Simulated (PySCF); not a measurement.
Gas-phase reaction: 2 BCl2 + 2 H2 = 2 BH2Cl + Cl2

Computed with PySCF and rigid-rotor harmonic-oscillator thermochemistry at 1 bar. † marks an energy on the PBE0/def2-TZVP geometry and frequencies; other levels use their own. MP2 freezes the core. 6-31G* has spherical d functions here. Open shells (unrestricted): BCl2 (multiplicity 2); the rest are closed-shell singlets. B3LYP is the form with VWN-RPA correlation. BH2Cl: computed as isolated molecules; such fragments, hydroxides, amides, oligomers or adducts are transient or little studied in the gas. MP2 isn't extrapolated to the basis-set limit; its ΔH°(298 K) is -41.2 kJ in def2-SVP and -75.7 kJ in def2-TZVPP. The harmonic model lacks anharmonicity and excited electronic states, which grow with temperature; levels with a mode under 35 cm⁻¹ are left out.

ΔH° and ΔS° at 298 K: B3LYP/6-31G* -96 kJ, -109 J/K; B3LYP/def2-TZVP† -97 kJ, -110 J/K; BLYP/def2-TZVP† -87 kJ, -110 J/K; MP2/def2-TZVPP† -76 kJ, -110 J/K.

With the heat capacities included, give log10 K (1 bar) at 600, 800, 1200, 1400, 2000 K from B3LYP/6-31G*, B3LYP/def2-TZVP†, BLYP/def2-TZVP†, MP2/def2-TZVPP†.


| T (K) | B3LYP/6-31G* | B3LYP/def2-TZVP† | BLYP/def2-TZVP† | MP2/def2-TZVPP† |
|---|---|---|---|---|
| 600 | 2.4 | 2.4 | 1.5 | 0.5 |
| 800 | 0.1 | 0.1 | -0.6 | -1.3 |
| 1200 | -2.3 | -2.2 | -2.7 | -3.2 |
| 1400 | -2.9 | -2.9 | -3.3 | -3.7 |
| 2000 | -4.1 | -4.1 | -4.3 | -4.6 |
